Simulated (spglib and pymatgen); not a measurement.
**BaO: a form to analyse**

Space group P6₃mc (No. 186); a = b = 4.3612 Å, c = 6.6056 Å, α = β = 90.00°, γ = 120.00°

```
atom  site  symmetry       x       y       z
----  ----  --------  ------  ------  ------
Ba      2b       3m.  0.6667  0.3333  0.4900
O       2b       3m.  0.3333  0.6667  0.3850
```

### Question
Which reflections appear in the electron diffraction pattern down [001]?

### Answer
one of each Friedel pair, out to 0.70 1/Å (kinematic intensities, thin crystal, no double diffraction; above 0.5 % of the strongest):

```csv
hkl,g (1/Å),d (Å),I (%)
100,0.265,3.777,59
1 -1 0,0.265,3.777,59
010,0.265,3.777,59
2 -1 0,0.459,2.181,100
110,0.459,2.181,100
1 -2 0,0.459,2.181,100
200,0.530,1.888,19
2 -2 0,0.530,1.888,19
020,0.530,1.888,19
3 -1 0,0.701,1.428,11
3 -2 0,0.701,1.428,11
210,0.701,1.428,11
2 -3 0,0.701,1.428,11
120,0.701,1.428,11
1 -3 0,0.701,1.428,11
```

Structure: Materials Project mp-1178514, relaxed with DFT. By spglib and pymatgen, symprec 0.01 Å.
